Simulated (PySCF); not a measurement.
PySCF input file for 1,1-difluoropropane (C₃H₆F₂), SMILES C(F)(F)CC, TDA-LC-ωPBE/def2-SVPD. The structure is a stationary point at B3LYP-D3(BJ)/def2-SVP. One conformer was computed; it need not be the lowest.

```python
import numpy as np
from pyscf import gto, scf, dft, tdscf

mol = gto.M(
    atom='''
    C    -1.70747600   -0.48222059   -0.00000001
    C    -0.81310169    0.75602918    0.00000000
    C     0.66214225    0.41933922    0.00000001
    F     0.98106781   -0.32459243   -1.09832674
    F     0.98106780   -0.32459245    1.09832674
    H    -1.51594223   -1.10047173    0.88950433
    H    -2.77000911   -0.19763183   -0.00000001
    H    -1.51594222   -1.10047171   -0.88950435
    H    -1.00856258    1.38409020   -0.88510313
    H    -1.00856258    1.38409019    0.88510315
    H     1.31041092    1.31417201    0.00000002
    ''',
    basis='def2-SVPD',
    charge=0,
    spin=0,
    symmetry=True,
    max_memory=1600,
    verbose=4,
)
mf = dft.RKS(mol, xc='lc_wpbe').density_fit(auxbasis='def2-universal-jkfit')
mf.grids.level = 3
mf.conv_tol = 1e-9
mf.max_cycle = 100
mf.kernel()
mf.grids = dft.Grids(mol).set(level=1).build(with_non0tab=True)  # coarser grid for the response kernel
td = tdscf.TDA(mf)
td.singlet = True
td.nstates = 10
td.conv_tol = 1e-4
td.positive_eig_threshold = 1e-6
td.kernel(x0=td.get_init_guess(mf, 15))
td.analyze()
tt = tdscf.TDA(mf)
tt.singlet = False
tt.nstates = 4
tt.conv_tol = 1e-4
tt.positive_eig_threshold = 1e-6
tt.kernel(x0=tt.get_init_guess(mf, 9))
tt.analyze(verbose=3)
```

Log of the run:

```
PySCF version 2.14.0

[INPUT] verbose = 4
[INPUT] num. atoms = 11
[INPUT] num. electrons = 42
[INPUT] charge = 0
[INPUT] spin (= nelec alpha-beta = 2S) = 0
[INPUT] symmetry True subgroup None
[INPUT] Mole.unit = angstrom
[INPUT] Symbol           X                Y                Z      unit          X                Y                Z       unit  Magmom
[INPUT]  1 C     -1.707476000000  -0.482220590000  -0.000000010000 AA   -3.226662004268  -0.911264846726  -0.000000018897 Bohr   0.0
[INPUT]  2 C     -0.813101690000   0.756029180000   0.000000000000 AA   -1.536539505521   1.428688092380   0.000000000000 Bohr   0.0
[INPUT]  3 C      0.662142250000   0.419339220000   0.000000010000 AA    1.251267508003   0.792436279089   0.000000018897 Bohr   0.0
[INPUT]  4 F      0.981067810000  -0.324592430000  -1.098326740000 AA    1.853949470527  -0.613390794807  -2.075536733886 Bohr   0.0
[INPUT]  5 F      0.981067800000  -0.324592450000   1.098326740000 AA    1.853949451630  -0.613390832602   2.075536733886 Bohr   0.0
[INPUT]  6 H     -1.515942230000  -1.100471730000   0.889504330000 AA   -2.864715635362  -2.079590177526   1.680919570315 Bohr   0.0
[INPUT]  7 H     -2.770009110000  -0.197631830000  -0.000000010000 AA   -5.234558580450  -0.373470032197  -0.000000018897 Bohr   0.0
[INPUT]  8 H     -1.515942220000  -1.100471710000  -0.889504350000 AA   -2.864715616465  -2.079590139732  -1.680919608109 Bohr   0.0
[INPUT]  9 H     -1.008562580000   1.384090200000  -0.885103130000 AA   -1.905907055685   2.615551409694  -1.672602507695 Bohr   0.0
[INPUT] 10 H     -1.008562580000   1.384090190000   0.885103150000 AA   -1.905907055685   2.615551390797   1.672602545490 Bohr   0.0
[INPUT] 11 H      1.310410920000   1.314172010000   0.000000020000 AA    2.476317749439   2.483425179469   0.000000037795 Bohr   0.0

nuclear repulsion = 194.331417251409
point group symmetry = Cs
symmetry origin: [2.24967406e-09 3.14954357e-09 4.49934785e-10]
symmetry axis x: [ 1.00000000e+00 -8.81470338e-10  3.02364535e-09]
symmetry axis y: [8.81470307e-10 1.00000000e+00 1.01790463e-08]
symmetry axis z: [-3.02364536e-09 -1.01790461e-08  1.00000000e+00]
num. orbitals of irrep A' = 93
num. orbitals of irrep A" = 61
number of shells = 66
number of NR pGTOs = 216
number of NR cGTOs = 154
basis = def2-SVPD
ecp = {}


[settings echo left out]
init E= -317.692408409943
HOMO (A') = -0.352829043002796  LUMO (A') = 0.0572456119429803  gap/eV = 11.15870
cycle= 1 E= -317.135650319392  delta_E= 0.557  |g|= 0.719  |ddm|= 3.64
HOMO (A') = -0.439857771846759  LUMO (A') = 0.0731291020191533  gap/eV = 13.95908
cycle= 2 E= -317.144890199121  delta_E= -0.00924  |g|= 0.764  |ddm|=  1.2
HOMO (A') = -0.458499805235066  LUMO (A') = 0.0851637370782901  gap/eV = 14.79384
cycle= 3 E= -317.235271732536  delta_E= -0.0904  |g|= 0.0501  |ddm|= 0.588
HOMO (A') = -0.450655776839276  LUMO (A') = 0.0868922494439972  gap/eV = 14.62743
cycle= 4 E= -317.235763164792  delta_E= -0.000491  |g|= 0.0181  |ddm|= 0.0723
HOMO (A') = -0.452993191031399  LUMO (A') = 0.0871807456862363  gap/eV = 14.69888
cycle= 5 E= -317.235845505911  delta_E= -8.23e-05  |g|= 0.00353  |ddm|= 0.0312
HOMO (A') = -0.452869055411946  LUMO (A') = 0.0871143108242589  gap/eV = 14.69370
cycle= 6 E= -317.235848608339  delta_E= -3.1e-06  |g|= 0.000614  |ddm|= 0.00827
HOMO (A') = -0.452796137980994  LUMO (A') = 0.0871288862817217  gap/eV = 14.69211
cycle= 7 E= -317.235848787342  delta_E= -1.79e-07  |g|= 0.000254  |ddm|= 0.00218
HOMO (A') = -0.452852839968028  LUMO (A') = 0.0871190944042755  gap/eV = 14.69338
cycle= 8 E= -317.235848807827  delta_E= -2.05e-08  |g|= 5.08e-05  |ddm|= 0.000568
HOMO (A') = -0.452844676635269  LUMO (A') = 0.0871202457975451  gap/eV = 14.69319
cycle= 9 E= -317.235848809015  delta_E= -1.19e-09  |g|= 9.06e-06  |ddm|= 0.000159
HOMO (A') = -0.452844734010788  LUMO (A') = 0.0871202502294479  gap/eV = 14.69320
cycle= 10 E= -317.235848809057  delta_E= -4.25e-11  |g|= 1.88e-06  |ddm|= 3.25e-05
HOMO (A') = -0.452844814927437  LUMO (A') = 0.0871202260532415  gap/eV = 14.69320
Extra cycle  E= -317.235848809061  delta_E= -3.41e-12  |g|= 6.22e-07  |ddm|= 7.62e-06
converged SCF energy = -317.235848809061
tot grids = 40976
Overwritten attributes  positive_eig_threshold  of <class 'pyscf.tdscf.rks.TDA'>


******** <class 'pyscf.tdscf.rks.TDA'> for <class 'pyscf.df.df_jk.DFSymAdaptedRKS'> ********
nstates = 10 singlet
deg_eia_thresh = 1.000e-03
wfnsym = None
conv_tol = 0.0001
eigh lindep = 1e-12
eigh level_shift = 0
eigh max_cycle = 100


Excitation energies (eV)
[ 9.73506084 10.24742448 10.51065858 10.59343788 10.82418562 10.98900502
 11.0350433  11.31933591 11.45539849 11.55595791]

** Singlet excitation energies and oscillator strengths **
Excited State   1:   A'      9.73506 eV    127.36 nm  f=0.0441
      21 -> 22        0.63479
      21 -> 23       -0.17462
      21 -> 24       -0.12305
Excited State   2:   A"     10.24742 eV    120.99 nm  f=0.0002
      20 -> 22       -0.63935
      20 -> 23       -0.18205
      20 -> 24       -0.14017
Excited State   3:   A'     10.51066 eV    117.96 nm  f=0.0173
      17 -> 22       -0.12437
      19 -> 22        0.42970
      19 -> 23        0.11360
      21 -> 22       -0.15365
      21 -> 23       -0.43964
      21 -> 24       -0.12999
Excited State   4:   A"     10.59344 eV    117.04 nm  f=0.0000
      16 -> 22        0.11298
      21 -> 25       -0.48348
      21 -> 26        0.33823
      21 -> 29       -0.12305
      21 -> 31        0.17669
      21 -> 34       -0.16192
      21 -> 39       -0.14253
Excited State   5:   A'     10.82419 eV    114.54 nm  f=0.0245
      19 -> 22       -0.38254
      21 -> 23       -0.42884
      21 -> 24        0.26943
      21 -> 27       -0.14028
Excited State   6:   A"     10.98901 eV    112.83 nm  f=0.1363
      14 -> 22       -0.12598
      18 -> 22       -0.16009
      20 -> 22        0.10388
      20 -> 23       -0.57673
      20 -> 24        0.25394
Excited State   7:   A'     11.03504 eV    112.35 nm  f=0.0004
      17 -> 22       -0.24678
      19 -> 22       -0.28577
      19 -> 24       -0.10391
      21 -> 22       -0.14272
      21 -> 24       -0.50595
      21 -> 28        0.14117
Excited State   8:   A'     11.31934 eV    109.53 nm  f=0.1288
      15 -> 22       -0.17669
      17 -> 22       -0.15883
      19 -> 22       -0.11370
      19 -> 23        0.54677
      19 -> 24       -0.17077
      21 -> 27        0.20814
Excited State   9:   A"     11.45540 eV    108.23 nm  f=0.0302
      18 -> 22        0.16104
      20 -> 24        0.13050
      21 -> 25       -0.38369
      21 -> 26       -0.48164
      21 -> 34        0.10296
Excited State  10:   A"     11.55596 eV    107.29 nm  f=0.0240
      15 -> 25       -0.13956
      16 -> 22        0.14527
      18 -> 22       -0.45891
      18 -> 23        0.10921
      18 -> 24        0.22498
      19 -> 25       -0.11852
      20 -> 24       -0.26564
      21 -> 25       -0.10380
      21 -> 26       -0.17673

** Transition electric dipole moments (AU) **
state          X           Y           Z        Dip. S.      Osc.
  1         0.2691      0.3354     -0.0000      0.1849      0.0441
  2         0.0000     -0.0000      0.0256      0.0007      0.0002
  3        -0.0778      0.2473      0.0000      0.0672      0.0173
  4         0.0000     -0.0000     -0.0096      0.0001      0.0000
  5        -0.0550      0.2989     -0.0000      0.0924      0.0245
  6        -0.0000      0.0000     -0.7115      0.5062      0.1363
  7        -0.0318      0.0188     -0.0000      0.0014      0.0004
  8        -0.4486      0.5132     -0.0000      0.4646      0.1288
  9        -0.0000      0.0000     -0.3282      0.1077      0.0302
 10         0.0000      0.0000      0.2913      0.0849      0.0240

** Transition velocity dipole moments (imaginary part, AU) **
state          X           Y           Z        Dip. S.      Osc.
  1         0.0615      0.0901     -0.0000      0.0119      0.0222
  2         0.0000      0.0000     -0.0085      0.0001      0.0001
  3        -0.0274      0.0811      0.0000      0.0073      0.0127
  4        -0.0000     -0.0000     -0.0051      0.0000      0.0000
  5        -0.0058      0.1118     -0.0000      0.0125      0.0210
  6         0.0000     -0.0000     -0.2698      0.0728      0.1201
  7        -0.0286     -0.0066     -0.0000      0.0009      0.0014
  8        -0.1992      0.1926     -0.0000      0.0768      0.1230
  9        -0.0000      0.0000     -0.1077      0.0116      0.0184
 10        -0.0000      0.0000      0.1397      0.0195      0.0306

** Transition magnetic dipole moments (imaginary part, AU) **
state          X           Y           Z
  1         0.0000     -0.0000      0.2542
  2        -0.9703      0.4226      0.0000
  3         0.0000     -0.0000      0.7956
  4         0.5165     -0.9744      0.0000
  5         0.0000     -0.0000     -0.8600
  6         0.0049      1.0573      0.0000
  7        -0.0000     -0.0000      0.7701
  8        -0.0000      0.0000      1.2901
  9        -0.0502     -0.4092      0.0000
 10         0.5815      0.2448      0.0000


******** <class 'pyscf.tdscf.rks.TDA'> for <class 'pyscf.df.df_jk.DFSymAdaptedRKS'> ********
nstates = 4 triplet
deg_eia_thresh = 1.000e-03
wfnsym = None
conv_tol = 0.0001
eigh lindep = 1e-12
eigh level_shift = 0
eigh max_cycle = 100


Excitation energies (eV)
[ 9.2878976   9.82641786  9.97662138 10.03605278]

** Triplet excitation energies and oscillator strengths **
Excited State   1:   A'      9.28790 eV    133.49 nm  f=0.0000
Excited State   2:   A"      9.82642 eV    126.17 nm  f=0.0000
Excited State   3:   A'      9.97662 eV    124.27 nm  f=0.0000
Excited State   4:   A"     10.03605 eV    123.54 nm  f=0.0000
```

The run converged.
